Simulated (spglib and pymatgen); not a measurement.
Simulated powder pattern, Fe Kα, λ = 1.93735 Å (kinematic, ideal powder, no thermal factors, no anomalous dispersion; the 14 strongest lines at most, above 1 %, up to 2θ = 90°):

| 2θ (°) | I/Imax (%) |
|---|---|
| 14.75 | 41 |
| 21.69 | 100 |
| 22.79 | 42 |
| 28.55 | 84 |
| 31.93 | 84 |
| 34.60 | 57 |
| 37.97 | 63 |
| 39.07 | 24 |
| 41.76 | 31 |
| 42.67 | 47 |
| 47.71 | 21 |
| 61.81 | 16 |
| 63.19 | 40 |
| 72.32 | 20 |

Task: Pick the candidate that matches the pattern.
A) KMn2(MoO5)2, C2/m (No. 12), a = 10.1783 Å, b = 6.2751 Å, c = 8.5233 Å, α = γ = 90.00°, β = 117.73°
B) K2MoSO3, C2/m (No. 12), a = 13.0622 Å, b = 6.2452 Å, c = 7.8655 Å, α = γ = 90.00°, β = 109.77°
C) KEu(MoO4)2, P-1 (No. 2), a = 5.4227 Å, b = 7.0809 Å, c = 10.8680 Å, α = 75.60°, β = 76.52°, γ = 67.58°
D) KFe(MoO4)2, P-3c1 (No. 165), a = b = 5.7585 Å, c = 14.8157 Å, α = β = 90.00°, γ = 120.00°

Result: A, KMn2(MoO5)2, C2/m (No. 12), a = 10.1783 Å, b = 6.2751 Å, c = 8.5233 Å, α = γ = 90.00°, β = 117.73°

Other candidates: KFe(MoO4)2, DFT-relaxed, Materials Project mp-554148; K2MoSO3, DFT-relaxed, Materials Project mp-1104220; KEu(MoO4)2, DFT-relaxed, Materials Project mp-556949.

The structure is the DFT-relaxed one (GGA, GGA+U or r2SCAN) of Materials Project entry mp-1104584. Worked out with spglib and pymatgen to 0.01 Å.
